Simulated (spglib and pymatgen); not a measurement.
Cr₄CuNiSe₈: a form to analyse

Cr₄CuNiSe₈: cubic, a = 10.3333 Å, b = 10.3333 Å, c = 10.3333 Å, α = 90.00°, β = 90.00°, γ = 90.00°.

Task: Compute d for (203) and (023) and their interplanar angle.

Result: d(203) = 2.866 Å, d(023) = 2.866 Å, angle between normals 46.2°; both lie in the zone [-3 -3 2].

Task: Compute d for (-1 3 -2) and (3 -2 3) and their interplanar angle.

Result: d(-1 3 -2) = 2.762 Å, d(3 -2 3) = 2.203 Å, angle between normals 148.7°; both lie in the zone [5 -3 -7].

Task: Give the spacings of the planes (-2 3 -1) and (122) and the angle between them.

Result: d(-2 3 -1) = 2.762 Å, d(122) = 3.444 Å, angle between normals 79.7°; both lie in the zone [8 3 -7].

The structure is the DFT-relaxed one (GGA, GGA+U or r2SCAN) of Materials Project entry mp-1226405. (spglib and pymatgen; tolerance 0.01 Å.)
